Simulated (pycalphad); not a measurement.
# Effect of Ta content in Al-Ta

Computed with pycalphad from the COST 507 light-alloy database (1999), at 1 atm. The data set is of 1999 and partly superseded. Phase fractions are per mole of atoms.

Task: One of these alloys has its liquidus at 1616 K, its solidus at 934 K, and holds fcc 0.88, AL3M_D022 0.12 at 725 K. Which?
A. Al-1Ta (at.%)
B. Al-6Ta (at.%)
C. Al-2Ta (at.%)
D. Al-3Ta (at.%)
E. Al-4Ta (at.%)

Result: D, Al-3Ta (at.%). The others: Al-1Ta (at.%), liquidus 1445, solidus 934; Al-2Ta (at.%), liquidus 1552, solidus 934; Al-4Ta (at.%), liquidus 1662, solidus 934; Al-6Ta (at.%), liquidus 1725, solidus 934

Database names, with the compositions (at.%) that they take in these runs: AL3M_D022: Al 75 Ta 25.
